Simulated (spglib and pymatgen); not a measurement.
## SmAsO4 in I4₁/a

Space group I4₁/a, origin choice 1 (No. 88); a = 5.067 Å, b = 5.067 Å, c = 11.423 Å, α = 90.00°, β = 90.00°, γ = 90.00°

```tsv
atom	site	symmetry	x	y	z
Sm	4a	-4..	0.0000	0.0000	0.0000
As	4b	-4..	0.0000	0.0000	0.5000
O	16f	1	0.2514	0.3586	0.0785
```

### Question
Which tensor components does the point group allow?

### Answer
- Point group: 4/m
- Centre of inversion: yes
- Chiral (Sohncke) group: no
- Spontaneous polarisation: forbidden
- Dielectric tensor: 2 independent; non-zero ε11, ε22, ε33
- Piezoelectric tensor: all zero
- Elastic tensor: 7 independent; non-zero C11, C12, C13, C16, C22, C23, C26, C33, C44, C55, C66

(Cartesian frame: a along x, b in the xy plane; Voigt indices.)

Structure: Materials Project mp-13530, relaxed with DFT. Worked out with spglib and pymatgen to 0.01 Å.
